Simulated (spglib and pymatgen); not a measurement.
VZnHPbO5 in Pnma

```cif
data_H4O20Pb4V4Zn4
_chemical_formula_sum 'V4 Zn4 H4 Pb4 O20'
_space_group_name_H-M_alt 'Pnma'
_space_group_IT_number 62
_space_group_name_Hall '-P 2ac 2n'
_cell_length_a 7.57827
_cell_length_b 6.07116
_cell_length_c 9.41226
_cell_angle_alpha 90.000
_cell_angle_beta 90.000
_cell_angle_gamma 90.000
loop_
_atom_site_label
_atom_site_type_symbol
_atom_site_symmetry_multiplicity
_atom_site_Wyckoff_symbol
_atom_site_fract_x
_atom_site_fract_y
_atom_site_fract_z
_atom_site_occupancy
V1 V 4 c 0.13220 0.25000 0.18780 1
Zn1 Zn 4 b 0.00000 0.00000 0.50000 1
H1 H 4 c 0.23980 0.75000 0.01580 1
Pb1 Pb 4 c 0.12870 0.25000 0.82420 1
O1 O 4 c 0.31230 0.25000 0.07240 1
O2 O 4 c 0.45310 0.25000 0.41830 1
O3 O 8 d 0.12340 0.01050 0.29090 1
O4 O 4 c 0.14670 0.25000 0.56730 1
```

Q: Do the factor-group analysis of the Γ-point phonons.

A: Point group mmm, 36 atoms in the primitive cell, 108 modes. Γ = 15Ag + 9B1g + 15B2g + 9B3g + 12Au + 18B1u + 12B2u + 18B3u. Acoustic: B1u + B2u + B3u. IR active: 17B1u + 11B2u + 17B3u. Raman active: 15Ag + 9B1g + 15B2g + 9B3g. Silent: 12Au. (Labels as in phonopy's character tables, standard setting.)

Coordinates from mp-734495 of the Materials Project (computed, not measured). Worked out with spglib and pymatgen to 0.01 Å.
